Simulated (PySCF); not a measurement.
Gas-phase reaction: 2 GeHCl3 + GeH4 ⇌ 3 GeH2Cl2

Method: PySCF energies (xtb for GFN2) plus ideal-gas RRHO corrections (1 bar). † marks an energy on the PBE0/def2-TZVP geometry and frequencies; other levels use their own. 6-31G* has spherical d functions here. All species are closed-shell singlets. B3LYP is the form with VWN-RPA correlation. Ge: all electrons, no relativistic terms.

```tsv
level	ΔH°(298 K), kJ
B3LYP/6-31G*	-6
B3LYP/def2-TZVP†	…
GFN2-xTB	-29
HF/6-31G*	…
M06-2X/def2-TZVP†	-5
PBE/def2-SVP	…
LDA/def2-TZVP†	…
ωB97M-V/def2-TZVP†	1
```

### Question
What belongs in the gaps?

### Answer

- B3LYP/def2-TZVP†, ΔH°(298 K), kJ: -4
- HF/6-31G*, ΔH°(298 K), kJ: -19
- PBE/def2-SVP, ΔH°(298 K), kJ: 6
- LDA/def2-TZVP†, ΔH°(298 K), kJ: 8
